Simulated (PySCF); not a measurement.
Gas-phase reaction: 4 SnBr2 + 3 Cl2 ⇌ 2 SnBr4 + 2 SnCl3

Computed with PySCF and rigid-rotor harmonic-oscillator thermochemistry at 1 bar. † marks an energy on the PBE0/def2-TZVP geometry and frequencies. MP2 freezes the core. Open shells (unrestricted): SnCl3 (multiplicity 2); the rest are closed-shell singlets. Sn: scalar-relativistic def2 core potential, no spin-orbit coupling. Br: all electrons, no relativistic terms. SnCl3: computed as isolated molecules; such fragments, hydroxides, amides, oligomers or adducts are transient or little studied in the gas. MP2 isn't extrapolated to the basis-set limit.

M06-2X/def2-TZVP† gives ΔH°(298 K) = -778 kJ.

What do MP2/def2-TZVPP†, ωB97X-V/def2-TZVP†, r2SCAN/def2-TZVP† give?

MP2/def2-TZVPP†: -739 kJ; ωB97X-V/def2-TZVP†: -735 kJ; r2SCAN/def2-TZVP†: -731 kJ. For scale, ΔH°(298 K) is -778 kJ at this level, -705 kJ at ωB97M-V/def2-TZVP†, and runs from -842 to -112 kJ over the 17 levels computed.
